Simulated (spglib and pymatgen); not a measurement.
## In3Co in P4₂/mnm

Space group P4₂/mnm (No. 136); a = b = 6.8149 Å, c = 7.0772 Å, α = β = γ = 90.00°

```tsv
atom	site	symmetry	x	y	z
In	4c	2/m..	0.0000	0.5000	0.0000
In	8j	..m	0.3460	0.3460	0.2575
Co	4f	m.2m	0.1525	0.1525	0.0000
```

Task: List all atoms of the conventional cell.

Result: 16 atoms, in fractional coordinates:

```csv
atom,x,y,z
In,0.0000,0.5000,0.0000
In,0.0000,0.5000,0.5000
In,0.5000,0.0000,0.0000
In,0.5000,0.0000,0.5000
In,0.1540,0.8460,0.2425
In,0.1540,0.8460,0.7575
In,0.3460,0.3460,0.2575
In,0.3460,0.3460,0.7425
In,0.6540,0.6540,0.2575
In,0.6540,0.6540,0.7425
In,0.8460,0.1540,0.2425
In,0.8460,0.1540,0.7575
Co,0.1525,0.1525,0.0000
Co,0.3475,0.6525,0.5000
Co,0.6525,0.3475,0.5000
Co,0.8475,0.8475,0.0000
```

The structure is the DFT-relaxed one (GGA, GGA+U or r2SCAN) of Materials Project entry mp-22236. Analysis: spglib and pymatgen, 0.01 Å.
